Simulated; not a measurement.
# Preparing Rb2LiYF6 (Fm-3m) as a host crystal, part 2 of 3

Aim: the runs on the perfect crystal Rb2LiYF6 (Fm-3m) that a defect calculation needs first.

Plane-wave PAW DFT, PBEsol; relaxation of the host's cell and atoms; PAW set soft_1 (the session's first sound run).

So far: Starting point; Host cell relaxation. The relaxed cell has a = 8.518 Å (conventional setting).

## Step 3: Dielectric tensors of the host

The response to a uniform electric field gives the electronic dielectric tensor.

This step: plane-wave PAW DFPT, PBEsol; dielectric tensors, Born charges and zone-centre modes of the host; PAW set soft_1.

eps/input.yaml

```yaml
crystal:
  lattice:
    - [0.0, 4.259207973, 4.259207973]
    - [4.259207973, 0.0, 4.259207973]
    - [4.259207973, 4.259207973, 0.0]
  atoms:
    - { symbol: Rb, position: [0.75, 0.75, 0.75] }
    - { symbol: Rb, position: [0.25, 0.25, 0.25] }
    - { symbol: Li, position: [0.5, 0.5, 0.5] }
    - { symbol: "Y", position: [0.0, 0.0, 0.0] }
    - { symbol: F, position: [0.7467295193, 0.2532704807, 0.2532704807] }
    - { symbol: F, position: [0.2532704807, 0.2532704807, 0.7467295193] }
    - { symbol: F, position: [0.2532704807, 0.7467295193, 0.7467295193] }
    - { symbol: F, position: [0.2532704807, 0.7467295193, 0.2532704807] }
    - { symbol: F, position: [0.7467295193, 0.2532704807, 0.7467295193] }
    - { symbol: F, position: [0.7467295193, 0.7467295193, 0.2532704807] }
basis:
  ecutwfc: 420
hamiltonian:
  xc: pbesol
  pseudopotentials: { kind: paw, paw: { folder: soft_1 }, xc_functional: pbe }
kpoints:
  mp_grid: { grid: [5, 5, 5] }
scf:
  occupations: { method: fixed }
  max_iter: 100
phonons:
  method: dfpt
  dielectric: true
  rigid_motions: translations
```

The run is started by

```
$ dft run input.yaml --threads 8 --pin off --max-ram 15073MiB --backend cpu --events-out ev --progress --plain --runs-dir out
```

Numbers of over 12 decimals in the logs are rounded to 6 here.

The log of the run:

```text
[...]
Crystal: 10 atoms, lattice volume = 154.531 Å³
Basis set: ecut = 420 eV, 2975 PW (Γ), exchange–correlation on 90×90×90 points (8 copies of the dense FFT grid, shifted against one another)
Bands: 47, of which v1, the nominal top of the filled ones, is band 37 counted from 1 (36 counted from 0)
Symmetry: 48 space group operations
k-points: 63 of 125 (irreducible under 1 space group operation, time reversal used)
[...]
SCF iter   1: F=—  HF=-15259.729828 eV  |F-HF|=—  |Δ(HF+E_count)|=         —  Δρ=1.48e-1  dr2=3.25e1  ethr=3.10e-3  ⟨swp⟩=5.0  Hψ=9748  notcnv=0  defer=429
[...]
SCF iter  11: F=-15251.464405 eV  HF=-15251.464405 eV  |F-HF|=7.28e-12  |Δ(HF+E_count)|=  1.13e-10  Δρ=6.96e-8  dr2=5.45e-12  ethr=1.00e-12  ⟨swp⟩=15.0  Hψ=19542  notcnv=0
SCF 1 converged in 11 iterations: F = -15251.464405 eV  dr2 = 5.45e-12
[...]
NSCF: frozen V_eff on 10 k-points
DFPT response loops at Γ: preconditioner auto → none (the input reference at scf.mixing.eps_inf says where Resta's filter doesn't serve); β = 0.50; Broyden in place of MSR1
SCF converged after 11 iterations
Free energy (F): -15251.464405 eV
[...]
Internal energy: -15251.464405 eV  (E = F + TS)
E sigma→0 (E₀):  -15251.464405 eV
Fermi energy:    2.357842 eV
[...]
--- Band table (eV; the first three rows and the last of 63) ---
[...]
[... further k-points left out ...]
--- Phonons (Γ-DFPT): 5 representative perturbations + reference, on 63 of 125 k-points (Σ response iterations 20) ---
  k mesh reduced under 1 symmetry operation, with k and −k counted as one. Each operation leaves every solved perturbation unchanged. A smaller set is not considered because the run solves the response to a homogeneous field
  ASR residual: 6.417e-5 → 0.000e0 eV/Å²; symmetrization residual: 4.431e-6 eV/Å²
  ASR residual per site (eV/Å²): 6.42e-5 6.42e-5 7.13e-7 1.93e-5 3.88e-5 3.88e-5 3.88e-5 3.88e-5 3.88e-5 3.88e-5
  Γ frequencies (cm⁻¹): 0.00 0.00 0.00 60.93 60.93 60.93 82.00 82.00 82.00 93.37 93.37 93.37 131.80 131.80 131.80 183.95 183.95 183.95 217.85 217.85 217.85 252.08 252.08 252.08 358.81 358.81 410.47 410.47 410.47 481.77
  ε∞ (high-frequency dielectric tensor):
        2.274740    -0.000000     0.000000
        0.000000     2.274740     0.000000
       -0.000000    -0.000000     2.274740
  ε⁰ (static dielectric tensor: ions relaxed, cell fixed):
       10.044805    -0.000000    -0.000000
       -0.000000    10.044805    -0.000000
       -0.000000    -0.000000    10.044805
  ε⁰ − ε∞ (ionic part):
        7.770065    -0.000000    -0.000000
       -0.000000     7.770065    -0.000000
       -0.000000    -0.000000     7.770065
  softest optical mode at Γ: 60.93 cm⁻¹; the repairs (sum rule, projections) moved no ω² at Γ by more than (2.40 cm⁻¹)²
  Born effective charges Z* (e; rows j = field, columns β = displacement):
    site 0:
         1.23504    0.00000   -0.00000
        -0.00000    1.23504   -0.00000
         0.00000    0.00000    1.23504
    site 1:
         1.23504    0.00000    0.00000
        -0.00000    1.23504    0.00000
         0.00000   -0.00000    1.23504
    site 2:
         1.23234    0.00000    0.00000
        -0.00000    1.23234   -0.00000
        -0.00000   -0.00000    1.23234
    site 3:
         3.40241   -0.00000    0.00000
         0.00000    3.40241   -0.00000
        -0.00000    0.00000    3.40241
    site 4:
        -1.61777    0.00000   -0.00000
        -0.00000   -0.96733    0.00000
         0.00000    0.00000   -0.96733
    site 5:
        -0.96733    0.00000   -0.00000
        -0.00000   -0.96733    0.00000
        -0.00000   -0.00000   -1.61777
    site 6:
        -1.61777    0.00000   -0.00000
        -0.00000   -0.96733    0.00000
         0.00000   -0.00000   -0.96733
    site 7:
        -0.96733    0.00000   -0.00000
        -0.00000   -1.61777   -0.00000
        -0.00000   -0.00000   -0.96733
    site 8:
        -0.96733    0.00000    0.00000
        -0.00000   -1.61777   -0.00000
         0.00000    0.00000   -0.96733
    site 9:
        -0.96733    0.00000   -0.00000
        -0.00000   -0.96733   -0.00000
         0.00000    0.00000   -1.61777
  Z* charge neutrality: 2.635e-5 e pre-enforcement
  k-mesh period / interband length: 30.1 Å / 0.93 Å = 32.53 at k = (0.0000, 0.0000, 0.0000), direct gap 7.088 eV — 14 or more, which is no proof of convergence
  optical modes at Γ without the LO–TO term, one row a degenerate level:
      ω (cm⁻¹)  modes    IR ((D/Å)²/amu)
         60.93      3             0.0000
[...]
optical modes at Γ + LO–TO along q̂ = [1.0000, 0.0000, 0.0000]:
      ω (cm⁻¹)  modes    IR ((D/Å)²/amu)
[...]
optical modes at Γ + LO–TO along q̂ = [0.0000, 1.0000, 0.0000]:
      ω (cm⁻¹)  modes    IR ((D/Å)²/amu)
[...]
optical modes at Γ + LO–TO along q̂ = [0.0000, 0.0000, 1.0000]:
      ω (cm⁻¹)  modes    IR ((D/Å)²/amu)
[...]
93.37      2             5.0740
        116.07      1             0.2213
        131.80      3             0.0000
        183.95      2             4.7044
        195.04      1             0.1762
        217.85      3             0.0000
        252.08      2            23.2812
        352.90      1             5.1390
        358.81      2             0.0000
        410.47      2             6.4954
        467.49      1            14.2410
        481.77      1             0.0000
```

Run time: 56 s. Hardware: 8 threads of Arm Neoverse V2, shared host; peak memory 2.2 GiB.

Electronic dielectric tensor:

```
2.27 0.00 0.00
0.00 2.27 0.00
0.00 0.00 2.27
```

Static dielectric tensor:

```
10.04  0.00  0.00
 0.00 10.04  0.00
 0.00  0.00 10.04
```

The electronic dielectric tensor is isotropic, 2.27. The static dielectric tensor is isotropic, 10.04.

## Step 4: Primitive cell on a dense mesh

A dense mesh gives the host's converged energy, against which the supercell's sampling is tested.

This step: plane-wave PAW DFT, PBEsol; single point of the host's primitive cell on a dense mesh; PAW set soft_1.

dense/input.yaml, as its differences from eps/input.yaml of step 3:

```diff
@@ -18,2 +18,3 @@
   ecutwfc: 420
+  xc_grid: 2
 hamiltonian:
@@ -22,9 +23,5 @@
 kpoints:
-  mp_grid: { grid: [5, 5, 5] }
+  mp_grid: { grid: [6, 6, 6] }
 scf:
-  occupations: { method: fixed }
-  max_iter: 100
-phonons:
-  method: dfpt
-  dielectric: true
-  rigid_motions: translations
+  occupations: { method: fermi_dirac, width: 0.01 }
+  max_iter: 80
```

The log of the run:

```text
[...]
Crystal: 10 atoms, lattice volume = 154.531 Å³
Basis set: ecut = 420 eV, 2975 PW (Γ), exchange–correlation on 90×90×90 points (8 copies of the dense FFT grid, shifted against one another)
Bands: 47, of which v1, the nominal top of the filled ones, is band 37 counted from 1 (36 counted from 0)
Symmetry: 48 space group operations
[...]
k-points: 16 of 216
[...]
SCF iter   1: F=—  HF=-15259.729302 eV  |F-HF|=—  |Δ(HF+E_count)|=         —  Δρ=1.48e-1  dr2=3.24e1  ethr=3.10e-3  ⟨swp⟩=7.1  Hψ=3043  notcnv=0
[...]
SCF iter   8: F=-15251.464315 eV  HF=-15251.464315 eV  |F-HF|=1.91e-8  |Δ(HF+E_count)|=   5.95e-7  Δρ=3.45e-6  dr2=2.34e-8  ethr=2.09e-10  ⟨swp⟩=3.0  Hψ=1661  notcnv=0
SCF 1 converged in 8 iterations: F = -15251.464315 eV  dr2 = 2.34e-8
[...]
SCF converged after 8 iterations
Free energy (F): -15251.464315 eV
[...]
Internal energy: -15251.464315 eV  (E = F + TS)
E sigma→0 (E₀):  -15251.464315 eV
Fermi energy:    5.913124 eV
[...]
```

The job ended after 0.84 s (8 threads; peak memory 0.67 GiB).

## Step 5: Self-consistent run

This step: plane-wave PAW DFT, PBEsol; single point of the defect-free supercell, a test of its k-points; PAW set soft_1.

System of this step: Rb2LiYF6 (Fm-3m). Symmetry: Fm-3m, No. 225, cubic system. The conventional cell has a = 8.518 Å, b = 8.518 Å, c = 8.518 Å, α = 90.00°, β = 90.00°, γ = 90.00°. Nearest to Rb lie 12 F at 3.01 Å. Nearest to Li lie 6 F at 2.10 Å. Nearest to Y lie 6 F at 2.16 Å. F has 1 Li at 2.10 Å and 1 Y at 2.16 Å and 4 Rb at 3.01 Å nearest. Farther neighbours and most contacts between anions are not listed.

pristine.sampling/input.yaml

```yaml
crystal:
  lattice:
    - [8.5184159459, 0.0, 0.0]
    - [0.0, 8.5184159459, 0.0]
    - [0.0, 0.0, 8.5184159459]
  atoms:
    - { symbol: Rb, position: [0.25, 0.25, 0.75] }
    - { symbol: Rb, position: [0.25, 0.75, 0.25] }
    - { symbol: Rb, position: [0.75, 0.25, 0.25] }
    - { symbol: Rb, position: [0.75, 0.75, 0.75] }
    - { symbol: Rb, position: [0.25, 0.25, 0.25] }
    - { symbol: Rb, position: [0.25, 0.75, 0.75] }
    - { symbol: Rb, position: [0.75, 0.25, 0.75] }
    - { symbol: Rb, position: [0.75, 0.75, 0.25] }
    - { symbol: Li, position: [0.0, 0.0, 0.5] }
    - { symbol: Li, position: [0.0, 0.5, 0.0] }
    - { symbol: Li, position: [0.5, 0.0, 0.0] }
    - { symbol: Li, position: [0.5, 0.5, 0.5] }
    - { symbol: "Y", position: [0.0, 0.0, 0.0] }
    - { symbol: "Y", position: [0.0, 0.5, 0.5] }
    - { symbol: "Y", position: [0.5, 0.0, 0.5] }
    - { symbol: "Y", position: [0.5, 0.5, 0.0] }
    - { symbol: F, position: [0.2532704807, 0.0, 0.0] }
    - { symbol: F, position: [0.2532704807, 0.5, 0.5] }
    - { symbol: F, position: [0.7532704807, 0.0, 0.5] }
    - { symbol: F, position: [0.7532704807, 0.5, 0.0] }
    - { symbol: F, position: [0.0, 0.0, 0.2532704807] }
    - { symbol: F, position: [0.0, 0.5, 0.7532704807] }
    - { symbol: F, position: [0.5, 0.0, 0.7532704807] }
    - { symbol: F, position: [0.5, 0.5, 0.2532704807] }
    - { symbol: F, position: [0.2467295193, 0.0, 0.5] }
    - { symbol: F, position: [0.2467295193, 0.5, 0.0] }
    - { symbol: F, position: [0.7467295193, 0.0, 0.0] }
    - { symbol: F, position: [0.7467295193, 0.5, 0.5] }
    - { symbol: F, position: [0.0, 0.2532704807, 0.0] }
    - { symbol: F, position: [0.0, 0.7532704807, 0.5] }
    - { symbol: F, position: [0.5, 0.2532704807, 0.5] }
    - { symbol: F, position: [0.5, 0.7532704807, 0.0] }
    - { symbol: F, position: [0.0, 0.2467295193, 0.5] }
    - { symbol: F, position: [0.0, 0.7467295193, 0.0] }
    - { symbol: F, position: [0.5, 0.2467295193, 0.0] }
    - { symbol: F, position: [0.5, 0.7467295193, 0.5] }
    - { symbol: F, position: [0.0, 0.0, 0.7467295193] }
    - { symbol: F, position: [0.0, 0.5, 0.2467295193] }
    - { symbol: F, position: [0.5, 0.0, 0.2467295193] }
    - { symbol: F, position: [0.5, 0.5, 0.7467295193] }
basis:
  ecutwfc: 420
  xc_grid: 2
hamiltonian:
  xc: pbesol
  pseudopotentials: { kind: paw, paw: { folder: soft_1 }, xc_functional: pbe }
kpoints:
  mp_grid: { grid: [1, 1, 1], shift: [0.25, 0.25, 0.25] }
scf:
  occupations: { method: fermi_dirac, width: 0.01 }
  max_iter: 80
```

The log of the run:

```text
[...]
Crystal: 40 atoms, lattice volume = 618.125 Å³
Basis set: ecut = 420 eV, 12053 PW (Γ), exchange–correlation on 120×120×120 points (8 copies of the dense FFT grid, shifted against one another)
Bands: 188, of which v1, the nominal top of the filled ones, is band 148 counted from 1 (147 counted from 0)
Symmetry: 48 space group operations
k-points: 1
[...]
SCF iter   1: F=—  HF=-61038.921268 eV  |F-HF|=—  |Δ(HF+E_count)|=         —  Δρ=1.48e-1  dr2=1.30e2  ethr=3.10e-3  ⟨swp⟩=6.0  Hψ=714  notcnv=0  defer=5
[...]
SCF iter   8: F=-61005.854452 eV  HF=-61005.854452 eV  |F-HF|=7.84e-8  |Δ(HF+E_count)|=   2.13e-6  Δρ=3.60e-6  dr2=8.39e-8  ethr=2.09e-10  ⟨swp⟩=3.0  Hψ=390  notcnv=0
SCF 1 converged in 8 iterations: F = -61005.854452 eV  dr2 = 8.39e-8
[...]
SCF converged after 8 iterations
Free energy (F): -61005.854452 eV
[...]
Internal energy: -61005.854452 eV  (E = F + TS)
E sigma→0 (E₀):  -61005.854452 eV
Fermi energy:    6.218057 eV
[...]
```

Run time: 1.2 s. Hardware: 8 threads; peak memory 0.95 GiB.

Numbers from this step:

```yaml
energy_over_dense_mesh: 7.02e-5 eV/atom
```

## Step 6: Defect free supercell relaxed from its symmetric sites

This cell, the one that will hold the defects, is built from the relaxed host. Its coarser k-points can move the atoms a little, so it is relaxed from the symmetric sites, as the reference for the test of stability.

This step: plane-wave PAW DFT, PBEsol; relaxation of the defect-free supercell from its symmetric sites; PAW set soft_1.

pristine.symmetric/input.yaml, as its differences from pristine.sampling/input.yaml of step 5:

```diff
@@ -57 +57,12 @@
   max_iter: 80
+output:
+  forces: true
+relax:
+  f_tol: 0.01
+  max_steps: 60
+  escape_saddle: false
+checkpoint:
+  write: "../pristine.symmetric.run"
+  compress: false
+  write_wavefunctions: false
+  write_every: 100000
```

The log of the run:

```text
[...]
Crystal: 40 atoms, lattice volume = 618.125 Å³
Basis set: ecut = 420 eV, 12053 PW (Γ), exchange–correlation on 120×120×120 points (8 copies of the dense FFT grid, shifted against one another)
Bands: 188, of which v1, the nominal top of the filled ones, is band 148 counted from 1 (147 counted from 0)
Symmetry: 48 space group operations
k-points: 1
[...]
SCF iter   1: F=—  HF=-61038.921267 eV  |F-HF|=—  |Δ(HF+E_count)|=         —  Δρ=1.48e-1  dr2=1.30e2  ethr=3.10e-3  ⟨swp⟩=6.0  Hψ=714  notcnv=0  defer=5
[...]
SCF iter   8: F=-61005.854452 eV  HF=-61005.854452 eV  |F-HF|=5.36e-8  |Δ(HF+E_count)|=   1.91e-6  Δρ=3.49e-6  dr2=9.59e-8  ethr=8.45e-10  ⟨swp⟩=3.0  Hψ=484  notcnv=0
SCF 1 converged in 8 iterations: F = -61005.854452 eV  dr2 = 9.59e-8
[...]
relax step   1: F+E_penalty+E_count = -61005.85445163 eV  Δ(F+E_penalty+E_count) = +0.000e0 eV  max|allowed force component| = 6.605e-4 eV/Å  Δτ_max = 0.0000 Å  (8 SCF iters, dr2 threshold 2.50e-6 eV, accepted)
[...]
SCF iter   3: F=-61005.854452 eV  HF=-61005.854452 eV  |F-HF|=2.02e-8  |Δ(HF+E_count)|=   1.63e-8  Δρ=3.61e-6  dr2=5.93e-8  ethr=3.38e-11  ⟨swp⟩=3.0  Hψ=487  notcnv=0
SCF 2 converged in 3 iterations: F = -61005.854452 eV  dr2 = 5.93e-8
relax step   2: F+E_penalty+E_count = -61005.85445165 eV  Δ(F+E_penalty+E_count) = -1.998e-8 eV  max|allowed force component| = 6.606e-4 eV/Å  Δτ_max = 0.0000 Å  (3 SCF iters, accepted)
SCF converged after 3 iterations
Free energy (F): -61005.854452 eV
[...]
Internal energy: -61005.854452 eV  (E = F + TS)
E sigma→0 (E₀):  -61005.854452 eV
Fermi energy:    6.218084 eV
[...]
--- Forces (eV/Å), atoms counted from 1 ---
  atom   1  Rb     0.00053590     0.00053590     0.00053590
  atom   2  Rb     0.00053590     0.00053590     0.00053590
  atom   3  Rb     0.00053590     0.00053590     0.00053590
  atom   4  Rb     0.00053590     0.00053590     0.00053590
  atom   5  Rb    -0.00053590    -0.00053590    -0.00053590
  atom   6  Rb    -0.00053590    -0.00053590    -0.00053590
  atom   7  Rb    -0.00053590    -0.00053590    -0.00053590
  atom   8  Rb    -0.00053590    -0.00053590    -0.00053590
  atom   9  Li    -0.00000000     0.00000000     0.00000000
  atom  10  Li    -0.00000000     0.00000000     0.00000000
  atom  11  Li    -0.00000000     0.00000000     0.00000000
  atom  12  Li    -0.00000000    -0.00000000     0.00000000
  atom  13  Y      0.00000000    -0.00000000     0.00000000
  atom  14  Y      0.00000000    -0.00000000    -0.00000000
  atom  15  Y      0.00000000     0.00000000     0.00000000
  atom  16  Y     -0.00000000     0.00000000     0.00000000
  atom  17  F      0.00051030     0.00066056     0.00066056
  atom  18  F      0.00051030     0.00066056     0.00066056
  atom  19  F      0.00051030     0.00066056     0.00066056
  atom  20  F      0.00051030     0.00066056     0.00066056
  atom  21  F      0.00066056     0.00066056     0.00051030
  atom  22  F      0.00066056     0.00066056     0.00051030
  atom  23  F      0.00066056     0.00066056     0.00051030
  atom  24  F      0.00066056     0.00066056     0.00051030
  atom  25  F     -0.00051030    -0.00066056    -0.00066056
  atom  26  F     -0.00051030    -0.00066056    -0.00066056
  atom  27  F     -0.00051030    -0.00066056    -0.00066056
  atom  28  F     -0.00051030    -0.00066056    -0.00066056
  atom  29  F      0.00066056     0.00051030     0.00066056
  atom  30  F      0.00066056     0.00051030     0.00066056
  atom  31  F      0.00066056     0.00051030     0.00066056
  atom  32  F      0.00066056     0.00051030     0.00066056
  atom  33  F     -0.00066056    -0.00051030    -0.00066056
  atom  34  F     -0.00066056    -0.00051030    -0.00066056
  atom  35  F     -0.00066056    -0.00051030    -0.00066056
  atom  36  F     -0.00066056    -0.00051030    -0.00066056
  atom  37  F     -0.00066056    -0.00066056    -0.00051030
  atom  38  F     -0.00066056    -0.00066056    -0.00051030
  atom  39  F     -0.00066056    -0.00066056    -0.00051030
  atom  40  F     -0.00066056    -0.00066056    -0.00051030
  max |Σ_I F_I| component: 3.90e-18 eV/Å
--- Relaxed structure (2 steps of the walk, 2 accepted, 0 SCFs on fresh bases) ---
  F+E_penalty+E_count = -61005.85445165 eV   max|allowed force component| = 6.606e-4 eV/Å
  atoms:
    - { symbol: Rb, position: [0.25, 0.25, 0.750000] }
    - { symbol: Rb, position: [0.25, 0.750000, 0.25] }
    - { symbol: Rb, position: [0.750000, 0.25, 0.25] }
    - { symbol: Rb, position: [0.750000, 0.750000, 0.750000] }
    - { symbol: Rb, position: [0.25, 0.25, 0.25] }
    - { symbol: Rb, position: [0.25, 0.750000, 0.750000] }
    - { symbol: Rb, position: [0.750000, 0.25, 0.750000] }
    - { symbol: Rb, position: [0.750000, 0.750000, 0.25] }
    - { symbol: Li, position: [0.0, 0.0, 0.5] }
    - { symbol: Li, position: [0.0, 0.5, 0.0] }
    - { symbol: Li, position: [0.5, 0.0, 0.0] }
    - { symbol: Li, position: [0.5, 0.5, 0.5] }
    - { symbol: Y, position: [0.0, 0.0, 0.0] }
    - { symbol: Y, position: [0.0, 0.5, 0.5] }
    - { symbol: Y, position: [0.5, 0.0, 0.5] }
    - { symbol: Y, position: [0.5, 0.5, 0.0] }
    - { symbol: F, position: [0.2532704807, 0.0, 0.0] }
    - { symbol: F, position: [0.2532704807, 0.5, 0.5] }
    - { symbol: F, position: [0.753270, 0.0, 0.5] }
    - { symbol: F, position: [0.753270, 0.5, 0.0] }
    - { symbol: F, position: [0.0, 0.0, 0.2532704807] }
    - { symbol: F, position: [0.0, 0.5, 0.753270] }
    - { symbol: F, position: [0.5, 0.0, 0.753270] }
    - { symbol: F, position: [0.5, 0.5, 0.2532704807] }
    - { symbol: F, position: [0.2467295193, 0.0, 0.5] }
    - { symbol: F, position: [0.2467295193, 0.5, 0.0] }
    - { symbol: F, position: [0.7467295193, 0.0, 0.0] }
    - { symbol: F, position: [0.7467295193, 0.5, 0.5] }
    - { symbol: F, position: [0.0, 0.2532704807, 0.0] }
    - { symbol: F, position: [0.0, 0.753270, 0.5] }
    - { symbol: F, position: [0.5, 0.2532704807, 0.5] }
    - { symbol: F, position: [0.5, 0.753270, 0.0] }
    - { symbol: F, position: [0.0, 0.2467295193, 0.5] }
    - { symbol: F, position: [0.0, 0.7467295193, 0.0] }
    - { symbol: F, position: [0.5, 0.2467295193, 0.0] }
    - { symbol: F, position: [0.5, 0.7467295193, 0.5] }
    - { symbol: F, position: [0.0, 0.0, 0.7467295193] }
    - { symbol: F, position: [0.0, 0.5, 0.2467295193] }
    - { symbol: F, position: [0.5, 0.0, 0.2467295193] }
    - { symbol: F, position: [0.5, 0.5, 0.7467295193] }
```

Elapsed: 2.1 s, on 8 threads; peak memory 0.96 GiB; 13 s of CPU time.

Hardly anything moved in the relaxation; the energy changed by under 0.2 meV an atom.

(Continued in part 3 of 3.)

[Logs are printed without paths, hosts, clocks, repeated set-up lines and the standing remarks that a program may print on its own settings, such as how far it seeks lower states.]

[Hosts, paths, dates, database ids (printed as entryN), source tags and the programs' standing remarks are cut or masked in the printed files.]

[Runs of the host that timed out are not shown.]

[For some hosts the program warned that the k-mesh of the response run may be too coarse for force constants and the static dielectric constant; such warnings are not always shown.]
